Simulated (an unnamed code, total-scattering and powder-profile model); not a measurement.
## What differs between two samples of Li₄BCl?

Space group R-3m (no. 166), a = 3.8357 Å, c = 22.1659 Å.

| site | atom | x | y | z |
| --- | --- | --- | --- | --- |
| 3b | Cl | 2/3 | 1/3 | 5/6 |
| 3a | B | 0 | 0 | 0 |
| 6c | Li | 2/3 | 1/3 | 0.6970 |
| 6c | Li | 1/3 | 2/3 | 0.7723 |

A made-up structure: cell and coordinates come from a PBE relaxation of a made-up starting structure.

Simulated profile: kinematic lines, pseudo-Voigt shape with a Gaussian part from the instrument and a Lorentzian part 0.9λ/(D cos θ) + 4ε tan θ from the sample; no absorption or asymmetry.

Set-up: Cu Kα1+Kα2 X-rays, λ = 1.5406 Å (Kα1); 10° to 105° in steps of 0.02°; instrument width H² = U tan²θ + V tan θ + W with U = 0.0193, V = -0.00287, W = 0.00345 deg²; strongest peak 10000 counts, Poisson noise, background 1 % of it at low angle.

Reference scan (large, strain-free, randomly oriented crystallites), peaks as picked:

```csv
2θ (°),height,FWHM (°)
11.977,84.6,0.072
24.075,46.7,0.098
27.125,35.5,0.105
28.022,100.0,0.103
31.374,20.9,0.119
33.689,27.6,0.088
36.451,2.5,0.080
39.276,21.9,0.080
39.377,11.0,0.037
42.449,35.4,0.084
42.559,18.2,0.044
47.361,29.5,0.084
47.487,14.1,0.053
49.033,6.5,0.074
49.160,3.0,0.057
49.392,13.2,0.092
49.520,6.2,0.052
53.117,0.6,0.083
53.815,13.1,0.087
53.959,6.8,0.061
55.430,2.4,0.093
55.580,1.3,0.065
55.932,6.7,0.092
56.083,3.4,0.069
```

Second sample, same set-up:

```tsv
2θ (°)	height	FWHM (°)
11.977	68.9	0.189
24.087	46.6	0.212
27.143	36.7	0.197
28.038	100.0	0.223
31.386	21.8	0.224
33.705	28.7	0.235
36.491	2.5	0.228
39.295	22.7	0.243
42.466	38.0	0.258
47.377	30.6	0.273
49.398	15.7	0.371
53.827	13.6	0.308
55.514	3.0	0.200
55.938	7.2	0.305
57.964	1.5	0.308
59.383	3.4	0.323
61.183	4.6	0.389
63.156	4.1	0.448
65.459	7.9	0.480
70.823	5.7	0.394
74.112	2.3	0.369
76.256	4.3	0.454
77.934	1.1	0.412
79.224	2.2	0.430
```

Picked widths are read at half the prominence, so those of peaks with close neighbours or at the end of the range are artefacts.

With this source every line has a Kα2 partner of half the height 0.285° tan θ higher; where the pair is resolved both are picked and the widths read narrow. Widths of the Kα1 components of isolated lines, as a doublet fit would give them without noise (reference, second sample): 003 0.058° and 0.179°, 006 0.061° and 0.184°, 101 0.062° and 0.185°, 012 0.063° and 0.186°, 104 0.065° and 0.188°, 015 0.066° and 0.190°, 009 0.068° and 0.192°, 107 0.070° and 0.195°, 018 0.072° and 0.198°, 110 0.077° and 0.204°, 116 0.084° and 0.213°, 205 0.090° and 0.221°.

Q: Name the cause of the difference and estimate its size.

The peaks are wider. Take the Kα1 widths H, against H₀ of the reference:

| hkl | 2θ (°) | H (°) | H₀ (°) | β cos θ (10⁻³) | 4 sin θ |
| --- | --- | --- | --- | --- | --- |
| 003 | 11.97 | 0.179 | 0.058 | 2.789 | 0.417 |
| 006 | 24.07 | 0.184 | 0.061 | 2.790 | 0.834 |
| 101 | 27.12 | 0.185 | 0.062 | 2.790 | 0.938 |
| 012 | 28.02 | 0.186 | 0.063 | 2.792 | 0.968 |
| 104 | 31.37 | 0.188 | 0.065 | 2.793 | 1.081 |
| 015 | 33.69 | 0.190 | 0.066 | 2.791 | 1.159 |
| 009 | 36.45 | 0.192 | 0.068 | 2.793 | 1.251 |
| 107 | 39.28 | 0.195 | 0.070 | 2.794 | 1.344 |
| 018 | 42.45 | 0.198 | 0.072 | 2.796 | 1.448 |
| 110 | 47.36 | 0.204 | 0.077 | 2.797 | 1.607 |
| 116 | 53.81 | 0.213 | 0.084 | 2.798 | 1.810 |
| 205 | 59.37 | 0.221 | 0.090 | 2.802 | 1.981 |

With β = H − H₀²/H in radians, a Williamson–Hall line β cos θ = 0.9λ/D + 4ε sin θ has intercept 2.779×10⁻³ and slope 0.012×10⁻³, so D ≈ 50 nm and no strain shows.

The simulation used crystallites of 50 nm.

Run time: 17 s on 4 threads of Arm Neoverse V2, shared host (unnamed code, cell relaxation, PBE, Li4BCl, 6 atoms, k-mesh 9×9×9, cutoff 420 eV).

[Logs are printed without paths, hosts, clocks, repeated set-up lines and the standing remarks that a program may print on its own settings, such as how far it seeks lower states.]

[A formula made up here can match a known compound.]
